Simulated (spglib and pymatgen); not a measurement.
LaGe2PdRh: tetragonal, a = 4.3252 Å, b = 4.3252 Å, c = 10.3641 Å, α = 90.00°, β = 90.00°, γ = 90.00°.

Problem. Compute d for (230) and (-1 3 2) and their interplanar angle.

Solution. d(230) = 1.200 Å, d(-1 3 2) = 1.322 Å, angle between normals 53.6°; both lie in the zone [6 -4 9].

Problem. Give the spacings of the planes (3 -2 1) and (111) and the angle between them.

Solution. d(3 -2 1) = 1.192 Å, d(111) = 2.933 Å, angle between normals 77.3°; both lie in the zone [-3 -2 5].

Problem. Give the spacings of the planes (1 -1 1) and (3 -1 3) and the angle between them.

Solution. d(1 -1 1) = 2.933 Å, d(3 -1 3) = 1.272 Å, angle between normals 25.6°; both lie in the zone [-1 0 1].

Coordinates from mp-1222856 of the Materials Project (computed, not measured). Worked out with spglib and pymatgen to 0.01 Å.
